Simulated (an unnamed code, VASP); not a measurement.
**LaN: VASP beside the unnamed code**

Aim: how closely do two programs agree when they are given the same cell, functional and k mesh?

Program: the unnamed code. Level of theory: plane waves, with VASP 6.6.1 beside it; relaxation of cell and atoms at r2SCAN and relaxation of cell and atoms at r2SCAN, spin-orbit coupling. Results are calculated unless marked as measured.

## (1) Set-up

It takes space group P6_3mc (No. 186, hexagonal). The conventional cell has a = 4.136 Å, b = 4.136 Å, c = 5.923 Å, α = 90.00°, β = 90.00°, γ = 120.00°. La has 4 N at 2.44 to 2.46 Å nearest. Nearest to N lie 4 La at 2.44 to 2.46 Å. Farther neighbours and most contacts between anions are not listed.

Coordinates:

```cif
data_structure
_symmetry_space_group_name_H-M 'P 1'
_symmetry_Int_Tables_number 1
_cell_length_a 4.1362
_cell_length_b 4.1362
_cell_length_c 5.9226
_cell_angle_alpha 90.000
_cell_angle_beta 90.000
_cell_angle_gamma 120.000
_cell_volume 87.75
loop_
_atom_site_label
_atom_site_type_symbol
_atom_site_fract_x
_atom_site_fract_y
_atom_site_fract_z
_atom_site_occupancy
La1 La 0.33333 0.66667 0.99755 1
La2 La 0.66667 0.33333 0.49755 1
N3 N 0.33333 0.66667 0.41245 1
N4 N 0.66667 0.33333 0.91245 1
```

## (2) VASP: relaxation of cell and atoms, r2SCAN

The relaxed volume is the usual yardstick between codes: its relative difference is about their pressure difference at one cell divided by the bulk modulus.

Lines of VASP's logs that name or quote its potential files are left out.

Contents of INCAR:

```
SYSTEM = LaN
PREC = Accurate
ENCUT = 520
EDIFF = 1E-06
NELM = 100
ISMEAR = -1
SIGMA = 0.05
LREAL = .FALSE.
ALGO = Normal
METAGGA = R2SCAN
LASPH = .TRUE.
NBANDS = 22
LORBIT = 11
LWAVE = .FALSE.
LCHARG = .FALSE.
KPAR = 4
IBRION = 2
NSW = 60
ISIF = 3
EDIFFG = -0.01
```

Contents of POSCAR:

```
LaN
1.0
    4.1362225310      0.0000000000      0.0000000000
   -2.0681112655      3.5820737876      0.0000000000
    0.0000000000      0.0000000000      5.9225931000
La N
2 2
Direct
    0.3333333300      0.6666666700      0.9975476600
    0.6666666700      0.3333333300      0.4975476600
    0.3333333300      0.6666666700      0.4124523400
    0.6666666700      0.3333333300      0.9124523400
```

Contents of KPOINTS:

```
Automatic mesh
0
Gamma
6 6 4
0 0 0
```

Potentials, in the order of the species: La and N (PBE family, release 64).

On the command line:

```console
> mpirun -np 4 vasp_std
```

Numbers of over 12 decimals in the logs are rounded to 6 here.

The program printed:

```text
[banner, memory and clock lines left out]
running    4 mpi-ranks, on    1 nodes
 distrk:  each k-point on    1 cores,    4 groups
 distr:  one band on    1 cores,    1 groups

 POSCAR found type information on POSCAR LaN
 POSCAR found :  2 types and       4 ions
|                                                                             |
|               ----> ADVICE to this user running VASP <----                  |
|                                                                             |
|     You enforced a specific xc type in the INCAR file but a different       |
|     [... a line on the potential file left out ...]
|     I HOPE YOU KNOW WHAT YOU ARE DOING!                                     |
|                                                                             |

 LDA part: xc-table for (None), standard interpolation
 POSCAR, INCAR and KPOINTS ok, starting setup
 FFT: planning ... GRIDC
 FFT: planning ... GRID_SOFT
 FFT: planning ... GRID
 WAVECAR not read
 entering main loop
       N       E                     dE             d eps       ncg     rms          rms(c)
DAV:   1     0.328957066798E+03    0.32896E+03   -0.12322E+04   924   0.211E+03
DAV:   2    -0.162891445425E+02   -0.34525E+03   -0.33681E+03  1420   0.376E+02
DAV:   3    -0.932258962552E+02   -0.76937E+02   -0.75746E+02  1562   0.200E+02
DAV:   4    -0.100425740559E+03   -0.71998E+01   -0.70864E+01  1728   0.511E+01
DAV:   5    -0.101046656618E+03   -0.62092E+00   -0.61833E+00  1744   0.181E+01    0.140E+01
DAV:   6    -0.833216640240E+02    0.17725E+02   -0.40069E+01  1528   0.388E+01    0.554E+00
DAV:   7    -0.839536698851E+02   -0.63201E+00   -0.32523E+00  1584   0.196E+01    0.378E+00
DAV:   8    -0.840241857023E+02   -0.70516E-01   -0.12097E+00  1824   0.104E+01    0.145E+00
DAV:   9    -0.839817944296E+02    0.42391E-01   -0.42996E-01  1680   0.413E+00    0.450E-01
DAV:  10    -0.839864533611E+02   -0.46589E-02   -0.54496E-02  1568   0.202E+00    0.349E-01
DAV:  11    -0.839836711516E+02    0.27822E-02   -0.88587E-03  1680   0.851E-01    0.138E-01
DAV:  12    -0.839840359179E+02   -0.36477E-03   -0.10440E-02  1520   0.580E-01    0.136E-01
DAV:  13    -0.839837119146E+02    0.32400E-03   -0.26080E-03  1672   0.418E-01    0.357E-02
DAV:  14    -0.839837194237E+02   -0.75092E-05   -0.15203E-04  1592   0.995E-02    0.119E-02
DAV:  15    -0.839837189948E+02    0.42893E-06   -0.27350E-05  1672   0.365E-02    0.269E-03
DAV:  16    -0.839837189199E+02    0.74926E-07   -0.21121E-06  1072   0.147E-02
   1 F= -.83983719E+02 E0= -.83983719E+02  d E =-.839837E+02
[... from here on, the cycles between the ionic steps are left out ...]
   2 F= -.83983868E+02 E0= -.83983868E+02  d E =-.149005E-03
   3 F= -.83983898E+02 E0= -.83983898E+02  d E =-.178650E-03
   4 F= -.83983966E+02 E0= -.83983966E+02  d E =-.684783E-04
   5 F= -.83984159E+02 E0= -.83984159E+02  d E =-.261472E-03
   6 F= -.83984491E+02 E0= -.83984491E+02  d E =-.593019E-03
   7 F= -.83985061E+02 E0= -.83985061E+02  d E =-.116363E-02
   8 F= -.83984875E+02 E0= -.83984875E+02  d E =-.977717E-03
   9 F= -.83985034E+02 E0= -.83985034E+02  d E =-.113638E-02
  10 F= -.83985020E+02 E0= -.83985020E+02  d E =0.139740E-04
 trial-energy change:    0.000014  1 .order    0.000016   -0.000161    0.000193
 step:   0.4961(harm=  0.4961)  dis= 0.00027  next Energy=   -83.985071 (dE=-0.367E-04)
 bond charge predicted
       N       E                     dE             d eps       ncg     rms          rms(c)
DAV:   1    -0.839852994749E+02   -0.27921E-03   -0.11089E-02  1460   0.102E+00    0.967E-02
DAV:   2    -0.839851152768E+02    0.18420E-03   -0.80619E-04  1574   0.247E-01    0.381E-02
DAV:   3    -0.839850668917E+02    0.48385E-04   -0.13317E-04  1520   0.150E-01    0.111E-02
DAV:   4    -0.839850667290E+02    0.16272E-06   -0.33053E-05  1752   0.516E-02    0.487E-03
DAV:   5    -0.839850680779E+02   -0.13490E-05   -0.35838E-06  1170   0.180E-02    0.256E-03
DAV:   6    -0.839850697557E+02   -0.16778E-05   -0.42641E-07   660   0.123E-02    0.122E-03
DAV:   7    -0.839850709658E+02   -0.12101E-05   -0.35945E-07   600   0.114E-02    0.310E-04
DAV:   8    -0.839850710102E+02   -0.44349E-07   -0.29257E-07   534   0.115E-02
  11 F= -.83985071E+02 E0= -.83985071E+02  d E =-.370618E-04
 curvature:  -0.33 expect dE=-0.132E-06 dE for cont linesearch -0.191E-08
 trial: gam=-0.00370 g(F)=  0.150E-06 g(S)=  0.252E-06 ort = 0.107E-05 (trialstep = 0.971E+00)
 search vector abs. value=  0.397E-06
 reached required accuracy - stopping structural energy minimisation
```

OUTCAR, selected parts (step 2):

```text
ion  position               nearest neighbor table
   1  0.333  0.667  0.998-   4 2.44   4 2.44   4 2.44   3 2.46
   2  0.667  0.333  0.498-   3 2.44   3 2.44   3 2.44   4 2.46
   3  0.333  0.667  0.412-   2 2.44   2 2.44   2 2.44   1 2.46
   4  0.667  0.333  0.912-   1 2.44   1 2.44   1 2.44   2 2.46

  LATTYP: Found a hexagonal cell.
 ALAT       =     4.1362225310
 C/A-ratio  =     1.4318845409

 Subroutine GETGRP returns: Found 12 space group operations
 (whereof  6 operations were pure point group operations)

The static configuration has the point symmetry C_3v.
 The point group associated with its full space group is C_6v.

 Found     21 irreducible k-points:

   k-points           NKPTS =     21   k-points in BZ     NKDIM =     21   number of bands    NBANDS=     22

   dimension x,y,z NGX =    32 NGY =   32 NGZ =   48
   dimension x,y,z NGXF=    64 NGYF=   64 NGZF=   96

   ENCUT  =  520.0 eV  38.22 Ry    6.18 a.u.   7.69  7.69 11.01*2*pi/ulx,y,z

   NELECT =      32.0000    total number of electrons

 k-points in reciprocal lattice and weights: Automatic mesh
   0.00000000  0.00000000  0.00000000       0.007
   0.16666667  0.00000000  0.00000000       0.042
   0.33333333  0.00000000  0.00000000       0.042
   0.50000000  0.00000000  0.00000000       0.021
   0.16666667  0.16666667  0.00000000       0.042
   0.33333333  0.16666667  0.00000000       0.083
   0.33333333  0.33333333  0.00000000       0.014
   0.00000000  0.00000000  0.25000000       0.014
   0.16666667  0.00000000  0.25000000       0.083
[...]
0.33333333  0.16666667  0.50000000       0.083
   0.33333333  0.33333333  0.50000000       0.014

 average (electrostatic) potential at core
       1-101.6752       2-101.6752       3 -63.1641       4 -63.1641

 E-fermi :   7.1031

 k-point     1 :       0.0000    0.0000    0.0000
  band No.  band energies     occupation
    ...
     12       3.8906      2.00000
     13       4.5545      2.00000
     14       4.5545      2.00000
     15       4.8693      2.00000
     16       5.8883      2.00000
     17       7.8247      0.00000
     18       9.4628      0.00000
     19       9.4628      0.00000
     20       9.9954      0.00000
     21       9.9973      0.00000
    ...

 k-point     2 :       0.1667    0.0000    0.0000
  band No.  band energies     occupation
    ...
     12       4.1521      2.00000
     13       4.5759      2.00000
     14       4.8748      2.00000
     15       4.9338      2.00000
     16       5.7678      2.00000
     17       8.3955      0.00000
     18       9.0179      0.00000
     19       9.2692      0.00000
     20       9.8297      0.00000
     21      10.2671      0.00000
    ...

 k-point     3 :       0.3333    0.0000    0.0000
  band No.  band energies     occupation
    ...
     12       4.6223      2.00000
     13       4.6879      2.00000
     14       5.2214      2.00000
     15       5.5877      2.00000
     16       5.5902      2.00000
     17       8.2429      0.00000
     18       9.2307      0.00000
     19       9.3392      0.00000
     20       9.7576      0.00000
     21      10.3900      0.00000
    ...

  Total        0.0021652      0.0021652     -0.0033991      0.0000000      0.0000000      0.0000000
  in kB        0.0396936      0.0396936     -0.0623140      0.0000000      0.0000000      0.0000000
  external PRESSURE =       0.0056911 kB  Pullay stress =       0.0000000 kB

  energy-cutoff  :      520.00
  volume of cell :       87.40
      direct lattice vectors                 reciprocal lattice vectors
     4.154625073 -0.000000000 -0.000000000     0.240695606  0.138965673  0.000000000
    -2.077312536  3.598010856  0.000000000     0.000000000  0.277931346 -0.000000000
    -0.000000000  0.000000000  5.846474139     0.000000000  0.000000000  0.171043261

 POSITION                                       TOTAL-FORCE (eV/Angst)
 -----------------------------------------------------------------------------------
     -0.00000      2.39867      5.81355         0.000000     -0.000000      0.000882
      2.07731      1.19934      2.89032        -0.000000     -0.000000      0.000882
     -0.00000      2.39867      2.42998        -0.000000      0.000000     -0.000882
      2.07731      1.19934      5.35321        -0.000000     -0.000000     -0.000882
 -----------------------------------------------------------------------------------
    total drift:                               -0.000031      0.000018      0.005209

  FREE ENERGIE OF THE ION-ELECTRON SYSTEM (eV)
  ---------------------------------------------------
  free  energy   TOTEN  =       -83.9850710102 eV

  energy  without entropy=      -83.9850709980  energy(sigma->0) =      -83.98507100

 reached required accuracy - stopping structural energy minimisation

 total charge
# of ion       s       p       d       f       tot
--------------------------------------------------
    1        2.005   5.684   0.760   0.180   8.629
    2        2.005   5.684   0.760   0.180   8.629
    3        1.274   2.390   0.000   0.000   3.663
    4        1.274   2.390   0.000   0.000   3.663
--------------------------------------------------
tot          6.557  16.148   1.521   0.360  24.585

[... 3 further parts left out ...]
```

## (3) the unnamed code: relaxation of cell and atoms, r2SCAN

The unnamed code runs on its default PAW (the set named soft_2) files.

The same cell, functional, mesh and smearing now go to the unnamed code, which takes its cutoff from its data sets.

Contents of input.yaml:

```yaml
crystal:
  lattice:
    - [4.136222531, 0.0, 0.0]
    - [-2.0681112655, 3.5820737876, 0.0]
    - [0.0, 0.0, 5.9225931]
  atoms:
    - { symbol: La, position: [0.33333333, 0.66666667, 0.99754766] }
    - { symbol: La, position: [0.66666667, 0.33333333, 0.49754766] }
    - { symbol: "N", position: [0.33333333, 0.66666667, 0.41245234] }
    - { symbol: "N", position: [0.66666667, 0.33333333, 0.91245234] }
hamiltonian:
  xc: r2scan
  pseudopotentials: { kind: paw }
kpoints:
  mp_grid: { grid: [6, 6, 4] }
scf:
  occupations: { method: fermi_dirac, width: 0.05 }
relax:
  f_tol: 0.01
  max_steps: 60
  cell: { stress_tol: 0.05 }
output:
  forces: true
  stress: true
```

On the command line:

```console
> dft run input.yaml --threads 4 --pin off --max-ram 9216MiB --backend cpu --events-out ev --progress --plain --runs-dir out
```

The program printed:

```text
Engine: dft, x86_64-unknown-linux-gnu
Pseudopotentials: kind: paw
Pseudopotential: La, paw, valence charge 11, recommended cutoff 500 eV (meta_gga), La.paw
Pseudopotential: N, paw, valence charge 5, recommended cutoff 500 eV (meta_gga), N.paw
Functional definition: r2SCAN
  parameter k0 = 0.174
  parameter k1 = 0.065
  parameter a1 = 4.9479
  exchange = r2scan_x(k0 = k0, k1 = k1, a1 = a1)
  correlation = r2scan_c
Crystal: 4 atoms, lattice volume = 87.751 Å³
Basis set: ecut = 500 eV, 2235 PW (Γ), exchange–correlation on 128×128×180 points (64 copies of the dense FFT grid, shifted against one another)
Bands: 20, of which v1, the nominal top of the filled ones, is band 16 counted from 1 (15 counted from 0)
Symmetry: 12 space group operations
Space group: P63mc (ITA 186), of the structure as read, at distance tolerance 4.4e-5 Å
k-points: 21 of 144 (time reversal used)
Non-local potential: La, projectors of the file, l = 0: 3, l = 1: 2, l = 2: 2, l = 3: 3
Non-local potential: N, projectors of the file, l = 0: 2, l = 1: 2, l = 2: 1
PAW form: soft (Blöchl's): semilocal exchange-correlation on the pseudo side does not see the compensation charge
PAW frozen core: La, regenerated for the run's functional (the file was generated under x = pbe(κ = 0.804, μ = 0.219515), c = pbe(β = 0.066725))
PAW frozen core: N, regenerated for the run's functional (the file was generated under x = pbe(κ = 0.804, μ = 0.219515), c = pbe(β = 0.066725))
PAW one-centre angular grid: La, 974 points (default); XC on 160 Gauss nodes
PAW one-centre angular grid: N, 302 points (default); XC on 160 Gauss nodes
Initial density: superposition of atomic densities (neutral atoms: chi_scale 0, normalization atom), corrected by the library's trained network
Initial wavefunctions: pseudopotential atomic-orbital guess
Functional: x = r2scan, c = r2scan; τ floored in thin density (d = 2e-4 eV/Å³)
SCF iter   1: F=—  HF=-13304.896591 eV  |F-HF|=—  |Δ(HF+E_count)|=         —  Δρ=1.17e-2  dr2=1.87e-1  dr2_τ=1.62e-1  ethr=1.77e-3  ⟨swp⟩=5.9  Hψ=2170  notcnv=0
preconditioner: auto → Resta (q_TF=auto, 2.306 Å⁻¹)  ε∞=3.9  [insulator: Δε(μ)=1.551 eV  Ē_g=12.292 eV  σ=0.050 eV  W_gap=1.00  n_scr=22 (ndim 8)  ℏωp=21.0 eV  f_vac=0.004  D(μ)=0.00/eV (n_scr^D=0)  ε∞_Penn≈3.9]
SCF iter   2: F=—  HF=-13304.998076 eV  |F-HF|=—  |Δ(HF+E_count)|=   1.01e-1  Δρ=6.33e-3  dr2=1.90e-2  dr2_τ=7.45e-3  ethr=5.86e-4  ⟨swp⟩=4.6  Hψ=1102  notcnv=0
SCF iter   3: F=—  HF=-13304.995133 eV  |F-HF|=—  |Δ(HF+E_count)|=   2.94e-3  Δρ=2.39e-3  dr2=4.99e-3  dr2_τ=5.48e-4  ethr=5.93e-5  ⟨swp⟩=3.4  Hψ=815  notcnv=0
SCF iter   4: F=—  HF=-13304.994696 eV  |F-HF|=—  |Δ(HF+E_count)|=   4.38e-4  Δρ=7.03e-4  dr2=2.75e-4  dr2_τ=3.14e-5  ethr=1.56e-5  ⟨swp⟩=3.3  Hψ=836  notcnv=0
SCF iter   5: F=—  HF=-13304.994774 eV  |F-HF|=—  |Δ(HF+E_count)|=   7.85e-5  Δρ=1.95e-4  dr2=5.08e-5  dr2_τ=2.69e-6  ethr=8.59e-7  ⟨swp⟩=2.4  Hψ=831  notcnv=0
SCF iter   6: F=—  HF=-13304.994774 eV  |F-HF|=—  |Δ(HF+E_count)|=   5.04e-8  Δρ=2.48e-5  dr2=6.09e-7  dr2_τ=1.48e-8  ethr=1.59e-7  ⟨swp⟩=2.0  Hψ=588  notcnv=0
SCF iter   7: F=-13304.994774 eV  HF=-13304.994774 eV  |F-HF|=2.03e-8  |Δ(HF+E_count)|=   2.88e-7  Δρ=5.15e-6  dr2=3.89e-8  dr2_τ=2.68e-9  ethr=3.13e-10  ⟨swp⟩=5.1  Hψ=1775  notcnv=0
SCF 1 converged in 7 iterations: F = -13304.994774 eV  dr2 = 3.89e-8
  greatest PAW one-centre occupation: 0.967 electrons in one spin orbital (limit 2), on the La atom at site 1 (counted from 0), in its partial waves of l = 0
relax step   1: F+E_penalty+E_count = -13304.99477448 eV  Δ(F+E_penalty+E_count) = +0.000e0 eV  max|allowed force component| = 2.311e-2 eV/Å  Δτ_max = 0.0000 Å  P = +0.187 GPa  Ω = 87.751 Å³  (7 SCF iters, dr2 threshold 1.00e-7 eV, accepted)
[...]
relax step   2: F+E_penalty+E_count = -13304.99510209 eV  Δ(F+E_penalty+E_count) = -3.276e-4 eV  max|allowed force component| = 2.407e-3 eV/Å  Δτ_max = 0.0053 Å  P = -0.241 GPa  Ω = 88.058 Å³  energy of the carried Pulay correction = -7.373e-5 eV  (5 SCF iters, dr2 threshold 1.28e-7 eV, accepted)
[...]
relax step   3: F+E_penalty+E_count = -13304.99569880 eV  Δ(F+E_penalty+E_count) = -5.967e-4 eV  max|allowed force component| = 3.672e-3 eV/Å  Δτ_max = 0.0072 Å  P = -0.036 GPa  Ω = 87.767 Å³  energy of the carried Pulay correction = -4.011e-6 eV  (6 SCF iters, dr2 threshold 2.75e-7 eV, accepted)
[...]
relax step   4: F+E_penalty+E_count = -13304.99578116 eV  Δ(F+E_penalty+E_count) = -8.236e-5 eV  max|allowed force component| = 3.914e-3 eV/Å  Δτ_max = 0.0033 Å  P = +0.010 GPa  Ω = 87.676 Å³  energy of the carried Pulay correction = +1.802e-5 eV  (6 SCF iters, dr2 threshold 2.99e-8 eV, accepted)
[...]
relax step   5: F+E_penalty+E_count = -13304.99575878 eV  Δ(F+E_penalty+E_count) = +2.238e-5 eV  max|allowed force component| = 3.927e-3 eV/Å  Δτ_max = 0.0000 Å  P = +0.010 GPa  Ω = 87.676 Å³  stress off target by 2.88e-2 GPa  SCF on the basis re-selected at this cell (its energy is not comparable with the rows above)  (5 SCF iters)
basis re-selected at this cell: Δ(F+E_penalty+E_count) = +2.238e-5 eV, ΔP = -0.000 GPa vs the last step (what re-selecting the basis moved, of the pressure what is left beyond the Pulay correction that the steps carried, after the strain that the cell walked since its last selection, with what the two solves' SCF thresholds leave and, on support functions, any second-order correction that the steps lacked; it is no m [...]
SCF converged after 5 iterations
Free energy (F): -13304.995759 eV
Harris-Foulkes:  -13304.995759 eV  (|F-HF|=9.09e-12)
Internal energy: -13304.995759 eV  (E = F + TS)
E sigma→0 (E₀):  -13304.995759 eV
Entropy (-TS):   -0.000000 eV (-0.000 meV/atom)
Fermi energy:    10.242202 eV
--- Per-component energies (eV) ---
  E_band       = -79.304594
  E_kinetic    = 644.695178
  E_local      = -1154.088342  (includes V_loc(G=0)·N_el)
  E_nonlocal   = 278.771786
  E_hartree    = 390.536002
  E_xc         = -385.339623
  E_vxc        = -492.842728  (∫ρ·V_xc dr)
  E_paw        = -11132.124123  (= ΣΔE_a)
  E_vpaw       = -163.568001  (= ΣTr[D̂ρ^β])
  E_aug_tail   = 0.000037  (compensation charges beyond the density's cutoff)
  E_vtau       = 26.655509  (kinetic-family band-sum trace: ∫τ·v_τ [+ j·A + Jᵃ·Aᵃ] dr)
  E_ewald      = -1947.524568
  E_core_change = 0.077896  (= ΣΔE_core)
  E_smearing   = -0.000000  (= −TS)
  E_closure    = 0.000000  (closes the sum)
  Σ components = -13304.995759   (vs F -13304.995759, Δ=0.00e0)
--- Forces (eV/Å), atoms counted from 1 ---
  atom   1  La     0.00000000    -0.00000000     0.00391926
  atom   2  La     0.00000000     0.00000000     0.00391926
  atom   3  N      0.00000000    -0.00000000    -0.00393413
  atom   4  N     -0.00000000     0.00000000    -0.00393413
  max |Σ_I F_I| component: 2.97e-5 eV/Å
--- Stress (GPa, compression-positive) ---
        0.028837       0.000000       0.000000
       -0.000000       0.028837      -0.000000
        0.000000      -0.000000      -0.026386
  P = ⅓ Tr σ = 0.0104 GPa (0.104 kbar)
--- Relaxed structure (4 steps of the walk, 4 accepted, 1 SCFs on fresh bases) ---
  F+E_penalty+E_count = -13304.99575878 eV   max|allowed force component| = 3.927e-3 eV/Å   (the final SCF, on the basis selected at the relaxed cell)
  cell:  # Å, volume = 87.6756 Å³
    - [4.154394, -6.724674019521093e-19, 0]
    - [-2.077197, 3.597810, 0]
    - [0, 0, 5.865873]
  atoms:
    - { symbol: La, position: [0.333333, 0.666667, 0.994875] }
    - { symbol: La, position: [0.666667, 0.333333, 0.494875] }
    - { symbol: N, position: [0.333333, 0.666667, 0.415125] }
    - { symbol: N, position: [0.666667, 0.333333, 0.915125] }
```

Wall time 9.2 s (4 threads of AMD EPYC 7B13 (Zen 3), shared host); peak memory 0.6 GiB.

## (4) Differences

Known differences besides the PAW data sets themselves: VASP keeps PBE cores, the unnamed code makes them for the functional; both relaxations stop at a tolerance, which leaves soft axes loose, and VASP keeps its plane-wave basis; the cutoff is 500 eV in the unnamed code and 520 eV in VASP; the unnamed code adds a Pulay correction to the stress that steers its cell, VASP none. Total energies have different zeros and are not compared.

Both answers:

| quantity | unnamed code | VASP | difference |
| --- | --- | --- | --- |
| volume (Å³) | 87.68 | 87.40 | +0.32 % |
| edge a after relaxation, in the typed setting (Å) | 4.154 | 4.155 | +0.00 % |
| edge c after relaxation, in the typed setting (Å) | 5.866 | 5.846 | +0.33 % |

The walks stopped with 0.01 GPa left in the unnamed code and 0.00 GPa in VASP; each walk ends within a tolerance, so the volume difference is uncertain by about these residues over the bulk modulus, most in soft cells.

[end of part 1 of 2]

[Lines on the potential files, build, host, timing and source positions are cut from VASP's logs without a mark.]

[Logs are printed without paths, hosts, clocks, repeated set-up lines and the standing remarks that a program may print on its own settings, such as how far it seeks lower states.]

[Hosts, paths, dates, database ids (printed as entryN), source tags and the programs' standing remarks are cut or masked in the printed files.]
